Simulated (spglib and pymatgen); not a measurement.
Simulated powder pattern, Fe Kα, λ = 1.93735 Å (kinematic, ideal powder, no thermal factors, no anomalous dispersion; the 14 strongest lines at most, above 1 %, up to 2θ = 90°):

```json
[
 {"2θ (°)": "18.19", "I/Imax (%)": "5.6"},
 {"2θ (°)": "29.92", "I/Imax (%)": "37"},
 {"2θ (°)": "35.24", "I/Imax (%)": "98"},
 {"2θ (°)": "36.86", "I/Imax (%)": "8.2"},
 {"2θ (°)": "42.83", "I/Imax (%)": "57"},
 {"2θ (°)": "53.12", "I/Imax (%)": "14"},
 {"2θ (°)": "56.62", "I/Imax (%)": "43"},
 {"2θ (°)": "62.17", "I/Imax (%)": "100"},
 {"2θ (°)": "70.52", "I/Imax (%)": "5.4"},
 {"2θ (°)": "73.53", "I/Imax (%)": "11"},
 {"2θ (°)": "74.52", "I/Imax (%)": "2.1"},
 {"2θ (°)": "78.45", "I/Imax (%)": "11"},
 {"2θ (°)": "86.16", "I/Imax (%)": "7.5"},
 {"2θ (°)": "89.03", "I/Imax (%)": "18"}
]
```

Question: Pick the candidate that matches the pattern.
(A) Er3Sc2S7, C2/m (No. 12), a = 12.3555 Å, b = 3.7009 Å, c = 11.3024 Å, α = γ = 90.00°, β = 104.86°
(B) Tb3Sc2S7, C2/m (No. 12), a = 12.4528 Å, b = 3.7459 Å, c = 11.3951 Å, α = γ = 90.00°, β = 105.21°
(C) Sc2MnS4, Fd-3m, origin choice 1 (No. 227), a = b = c = 10.6128 Å, α = β = γ = 90.00°
(D) ScPS4, P-1 (No. 2), a = 6.2473 Å, b = 6.5324 Å, c = 6.9466 Å, α = 86.44°, β = 88.43°, γ = 81.18°

Answer: C, Sc2MnS4, Fd-3m, origin choice 1 (No. 227), a = b = c = 10.6128 Å, α = β = γ = 90.00°

Other candidates: ScPS4, DFT-relaxed, Materials Project mp-6999; Er3Sc2S7, DFT-relaxed, Materials Project mp-1225608; Tb3Sc2S7, DFT-relaxed, Materials Project mp-1217634.

Structure: Materials Project mp-3930, relaxed with DFT. Worked out with spglib and pymatgen to 0.01 Å.
